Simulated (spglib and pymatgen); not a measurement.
Given:

```
CELL_PARAMETERS angstrom
      7.47030     0.00000     0.00000
      0.00000     7.31255     0.00000
     -3.76160     0.00000    16.00999
ATOMIC_POSITIONS crystal
  Al 0.71160 0.00890 0.34460
  Al 0.71160 0.99110 0.84460
  Te 0.99960 0.41040 0.49940
  Te 0.99960 0.58960 0.99940
  I  0.88710 0.62320 0.61540
  I  0.88710 0.37680 0.11540
  I  0.28260 0.61900 0.46870
  I  0.28260 0.38100 0.96870
  I  0.21300 0.83100 0.10940
  I  0.21300 0.16900 0.60940
  I  0.03670 0.88190 0.84240
  I  0.03670 0.11810 0.34240
  I  0.63670 0.87680 0.98050
  I  0.63670 0.12320 0.48050
  I  0.68030 0.33640 0.83400
  I  0.68030 0.66360 0.33400
  I  0.49040 0.84110 0.72120
  I  0.49040 0.15890 0.22120
```

Question: Determine the space group and list the independent atoms.

Answer: Monoclinic, point group m, Pearson symbol mP18; the primitive cell holds 18 atoms. Sites, in one of the equivalent choices of origin:

Space group Pc (No. 7); a = 7.470 Å, b = 7.313 Å, c = 16.446 Å, α = 90.00°, β = 103.22°, γ = 90.00°

```
atom  site  symmetry       x       y       z
----  ----  --------  ------  ------  ------
Al      2a         1  0.7116  0.0089  0.3446
Te      2a         1  0.9996  0.4104  0.4994
I       2a         1  0.8871  0.3768  0.1154
I       2a         1  0.2826  0.6190  0.4687
I       2a         1  0.2130  0.1690  0.6094
I       2a         1  0.0367  0.1181  0.3424
I       2a         1  0.6367  0.1232  0.4805
I       2a         1  0.6803  0.6636  0.3340
I       2a         1  0.4904  0.1589  0.2212
```

Coordinates from mp-29407 of the Materials Project (computed, not measured). (spglib and pymatgen; tolerance 0.01 Å.)
